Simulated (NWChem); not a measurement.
CH₆FNOSi; SMILES CO[Si@H](N)F

```xyz
11

C      0.0510     2.0202     0.5295
O      0.2498     1.1147    -0.5522
Si     0.0525    -0.5125    -0.4595
N     -1.4304    -0.9031     0.3122
F      1.1725    -1.2241     0.4592
H      0.9805     2.1427     1.0980
H     -0.7384     1.6726     1.2058
H     -0.2355     2.9906     0.1128
H      0.2532    -0.9736    -1.8475
H     -1.5183    -1.7557     0.8500
H     -2.3202    -0.6022    -0.0638
```
Atoms are numbered in this order, from 1.

All runs: NWChem. Pople sets run with spherical d functions. Medium grid unless said otherwise, to which SCAN and Minnesota functionals are sensitive. Structure relaxed at the B3LYP/6-31G* (spherical d) level. B3LYP is NWChem's, with the RPA form of VWN correlation.

Question: Order these by “highest occupied level (eV)”, lowest first: revPBE/6-31G*; B3LYP/6-31G*; M06-L/6-31G*; M06-2X/6-31G*; r2SCAN0/6-31G*.

Answer: M06-2X/6-31G* (-8.99), r2SCAN0/6-31G* (-7.81), B3LYP/6-31G* (-7.23), M06-L/6-31G* (-6.36), revPBE/6-31G* (-5.93)
